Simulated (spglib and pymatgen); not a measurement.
KNaAs₆(PbO₃)₈: a form to analyse

An unreduced description of a crystal follows.

```
CELL_PARAMETERS angstrom
      1.16382   -10.64623    -6.90138
     -7.82367   -14.59219   -10.01027
     11.61389     3.49083    -3.90610
ATOMIC_POSITIONS crystal
  As 0.79626 0.54174 0.22371
  As 0.74446 0.36114 0.45611
  As 0.57746 0.51144 0.97831
  As 0.08466 0.64194 0.34061
  As 0.27306 0.41954 0.86911
  As 0.63516 0.68554 0.74651
  K  0.00166 0.04374 0.78591
  Na 0.85679 0.52194 0.93078
  O  0.83956 0.78604 0.12181
  O  0.21456 0.39414 0.95441
  O  0.37886 0.84844 0.33581
  O  0.11336 0.85764 0.27791
  O  0.38296 0.63574 0.53811
  O  0.85036 0.52204 0.51521
  O  0.53216 0.52664 0.68861
  O  0.47536 0.89194 0.88161
  O  0.16346 0.63444 0.45101
  O  0.76886 0.11634 0.67161
  O  0.13356 0.67554 0.26231
  O  0.51936 0.27504 0.09321
  O  0.46636 0.50304 0.91821
  O  0.67666 0.55564 0.32451
  O  0.88496 0.56684 0.29561
  O  0.58966 0.94394 0.53451
  O  0.99146 0.20934 0.87061
  O  0.21616 0.08404 0.26291
  O  0.88616 0.16684 0.33191
  O  0.27106 0.18964 0.92421
  O  0.18696 0.43554 0.76241
  O  0.15966 0.96664 0.94511
  O  0.99706 0.40854 0.66251
  O  0.70786 0.48914 0.87111
  Pb 0.33329 0.04544 0.45428
  Pb 0.94826 0.02264 0.09781
  Pb 0.41776 0.03544 0.11301
  Pb 0.71416 0.25884 0.59321
  Pb 0.69076 0.02164 0.35631
  Pb 0.49856 0.54684 0.28901
  Pb 0.65376 0.79914 0.61581
  Pb 0.66836 0.04164 0.85621
```

Q: What is the symmetry of this crystal? Give space group, standard cell and sites.

A: Trigonal, point group 3, Pearson symbol hP40; the primitive cell holds 40 atoms. Sites, in one of the equivalent choices of origin:

Space group P3 (No. 143); a = 10.296 Å, b = 10.296 Å, c = 7.504 Å, α = 90.00°, β = 90.00°, γ = 120.00°

```tsv
atom	site	symmetry	x	y	z
K	1a	3..	0.0000	0.0000	0.5142
Na	1c	3..	0.6667	0.3333	0.9924
As	3d	1	0.3528	0.0602	0.2446
As	3d	1	0.3188	0.2753	0.7501
Pb	3d	1	0.0745	0.4075	0.7516
Pb	3d	1	0.0724	0.6646	0.2491
Pb	1a	3..	0.0000	0.0000	0.0173
Pb	1c	3..	0.6667	0.3333	0.5159
O	3d	1	0.0267	0.1869	0.2397
O	3d	1	0.6398	0.1516	0.7510
O	3d	1	0.2510	0.3270	0.5705
O	3d	1	0.4229	0.0076	0.0678
O	3d	1	0.4198	0.0134	0.4303
O	3d	1	0.2475	0.3219	0.9318
O	3d	1	0.4367	0.2548	0.2460
O	3d	1	0.2363	0.0809	0.7543
```

The structure is the DFT-relaxed one (GGA, GGA+U or r2SCAN) of Materials Project entry mp-1223483. Analysis: spglib and pymatgen, 0.01 Å.
